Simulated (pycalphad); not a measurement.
All values are pycalphad results on the COST 507 light-alloy database (1999) (1 atm), not direct measurements. These are 1990s assessments: newer ones move some temperatures and phases. Phase fractions are per mole of atoms.

Question: Give the equilibrium state of Mg-2.55Cu-0.49Al (at.%) at 490 K.

Answer: hcp, fraction 0.932, with <0.01 Cu, 0.01 Al at.%; CUMG2, fraction 0.045, with 33.3 Cu, no Al at.%; LAVES_C15, fraction 0.023, with 45.6 Cu, 21.0 Al at.%.

Question: Give the equilibrium state of Mg-2.55Cu-0.49Al (at.%) at 810 K.

Answer: 
```
T = 810.00 K, P = 101325 Pa, N = 1 mol of atoms
G = -35349 J/mol, H = 15392 J/mol, S = 62.64 J/(mol K)  (SER reference)
chemical potentials (J/mol): Mg -34373, Cu -66782, Al -65037
phase             fraction      x(Mg)      x(Cu)      x(Al)
HCP_A3              0.7832     0.9978   0.000375     0.0019
LIQUID              0.2168     0.8679     0.1163     0.0158
```

Database names, with the compositions (at.%) that they take in these runs: LAVES_C15: Cu 45-47 Mg 33 Al 19-22; CUMG2: Mg 67 Cu 33. HCP_A3 is hcp. An entry "none" or "no" means that the model of the phase leaves that element out.
